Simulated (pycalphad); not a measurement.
**Phase fractions of Al-1.85Cu-1.28Mg (at.%)**

Source of the numbers: pycalphad with the COST 507 light-alloy database (1999); pressure 1 atm. The database dates from 1999; later assessments differ in places, in temperatures and in the compounds included. Amounts are mole fractions of atoms. Diffusion is slow at the low end, where real alloys seldom reach equilibrium.

| T (K) | LIQUID | FCC_A1 | ALCU_THETA | SPHASE |
|---|---|---|---|---|
| 925 | 1.000 | - | - | - |
| 875 | 0.163 | 0.837 | - | - |
| 825 | 0.008 | 0.992 | - | - |
| 775 | - | 1.000 | - | - |
| 725 | - | 0.981 | 0.019 | - |
| 675 | - | 0.966 | 0.034 | - |
| 625 | - | 0.953 | 0.034 | 0.013 |
| 575 | - | 0.944 | 0.029 | 0.027 |
| 525 | - | 0.938 | 0.025 | 0.037 |
| 475 | - | 0.935 | 0.021 | 0.044 |
| 425 | - | 0.933 | 0.019 | 0.048 |
| 375 | - | 0.932 | 0.018 | 0.050 |

Database names, with the compositions (at.%) that they take in these runs: ALCU_THETA: Al 67 Cu 32; SPHASE: Al 50 Cu 25 Mg 25. FCC_A1 is fcc.
